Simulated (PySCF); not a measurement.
Gas-phase reaction: 5 AlCl + AlCl₃.H₂O + H₂ ⇌ 4 AlHCl₂ + Al₂O

Energies from PySCF (xtb for GFN2), thermal terms from the rigid-rotor harmonic-oscillator model, ideal gas at 1 bar. S°(298 K) at PBE0/def2-TZVP differs from the NASA 1993 table for Al₂O (+6 J/mol/K); whether the harmonic model or the table's entry is off was not settled. † marks an energy on the PBE0/def2-TZVP geometry and frequencies; other levels use their own. CCSD(T) freezes the core. 6-31G* has spherical d functions here. All species are closed-shell singlets. B3LYP is the form with VWN-RPA correlation. Adducts (AlCl₃.H₂O) have no counterpoise correction, and HF, PBE, BLYP, B3LYP and PBE0 lack dispersion. AlCl₃.H₂O, AlHCl₂: computed as isolated molecules; such fragments, hydroxides, amides, oligomers or adducts are transient or little studied in the gas. CCSD(T) isn't extrapolated to the basis-set limit; its ΔH°(298 K) is -369.4 kJ in def2-SVP and -374.9 kJ in def2-TZVPP. The harmonic model lacks anharmonicity and excited electronic states, which grow with temperature; levels with a mode under 35 cm⁻¹ are left out. Soft modes under 120 cm⁻¹ make the harmonic entropy rough for AlCl₃.H₂O, Al₂O. Warning, large T1 diagnostic: Al₂O (CCSD(T)/def2-SVP†).

```json
[
 {"level": "B3LYP/6-31G*", "ΔE electronic, kJ": "-322", "ΔH°(298 K), kJ": "-338", "ΔS°(298 K), J/K": "-231", "ΔG°(1400 K), kJ": "-15"},
 {"level": "CCSD(T)/def2-SVP†", "ΔE electronic, kJ": "-353", "ΔH°(298 K), kJ": "-369", "ΔS°(298 K), J/K": "-234", "ΔG°(1400 K), kJ": "-41"},
 {"level": "GFN2-xTB", "ΔE electronic, kJ": "-966", "ΔH°(298 K), kJ": "-976", "ΔS°(298 K), J/K": "-257", "ΔG°(1400 K), kJ": "-614"},
 {"level": "HF/6-31G*", "ΔE electronic, kJ": "-356", "ΔH°(298 K), kJ": "-372", "ΔS°(298 K), J/K": "-239", "ΔG°(1400 K), kJ": "-35"},
 {"level": "HF/def2-TZVP†", "ΔE electronic, kJ": "-386", "ΔH°(298 K), kJ": "-402", "ΔS°(298 K), J/K": "-234", "ΔG°(1400 K), kJ": "-74"},
 {"level": "M06-2X/def2-TZVP†", "ΔE electronic, kJ": "-330", "ΔH°(298 K), kJ": "-347", "ΔS°(298 K), J/K": "-234", "ΔG°(1400 K), kJ": "-18"},
 {"level": "PBE/def2-SVP", "ΔE electronic, kJ": "-342", "ΔH°(298 K), kJ": "-358", "ΔS°(298 K), J/K": "-231", "ΔG°(1400 K), kJ": "-35"},
 {"level": "PBE0/def2-TZVP", "ΔE electronic, kJ": "-360", "ΔH°(298 K), kJ": "-377", "ΔS°(298 K), J/K": "-234", "ΔG°(1400 K), kJ": "-49"},
 {"level": "r2SCAN/def2-TZVP†", "ΔE electronic, kJ": "-417", "ΔH°(298 K), kJ": "-434", "ΔS°(298 K), J/K": "-234", "ΔG°(1400 K), kJ": "-106"},
 {"level": "ωB97M-V/def2-TZVP†", "ΔE electronic, kJ": "-340", "ΔH°(298 K), kJ": "-357", "ΔS°(298 K), J/K": "-234", "ΔG°(1400 K), kJ": "-29"},
 {"level": "ωB97X-V/def2-TZVP†", "ΔE electronic, kJ": "-405", "ΔH°(298 K), kJ": "-422", "ΔS°(298 K), J/K": "-234", "ΔG°(1400 K), kJ": "-93"}
]
```
ΔH° is lowest at GFN2-xTB and highest at B3LYP/6-31G*. No reference value is set beside these.
